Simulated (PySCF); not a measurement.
Gas-phase reaction: 3 SiHCl + 5 SiH4 ⇌ 2 i-Si4H10 + 3 HCl

Energies from PySCF, thermal terms from the rigid-rotor harmonic-oscillator model, ideal gas at 1 bar. † marks an energy on the PBE0/def2-TZVP geometry and frequencies; other levels use their own. MP2 and CCSD(T) freeze the core. 6-31G* has spherical d functions here. All species are closed-shell singlets. B3LYP is the form with VWN-RPA correlation. SiHCl: computed as isolated molecules; such fragments, hydroxides, amides, oligomers or adducts are transient or little studied in the gas. MP2 isn't extrapolated to the basis-set limit; its ΔH°(298 K) is -332.2 kJ in def2-SVP and -333.4 kJ in def2-TZVPP. CCSD(T) isn't extrapolated to the basis-set limit. The harmonic model lacks anharmonicity and excited electronic states, which grow with temperature; levels with a mode under 35 cm⁻¹ are left out. Internal rotation in i-Si4H10 is treated as a harmonic vibration of one conformer, which makes the entropy rough.

```csv
level,"ΔE electronic, kJ","ΔH°(298 K), kJ","ΔS°(298 K), J/K","ΔG°(1600 K), kJ"
B3LYP/6-31G*,-257,-233,-398,314
BLYP/def2-TZVP†,-220,-196,-399,351
CCSD(T)/def2-SVP†,-321,-296,-399,250
HF/def2-TZVP†,-215,-191,-399,356
MP2/def2-TZVPP†,-358,-333,-399,213
LDA/def2-TZVP†,-469,-444,-399,103
ωB97M-V/def2-TZVP†,-294,-269,-399,278
```
ΔH° is lowest at LDA/def2-TZVP† and highest at HF/def2-TZVP†. No reference value is set beside these.
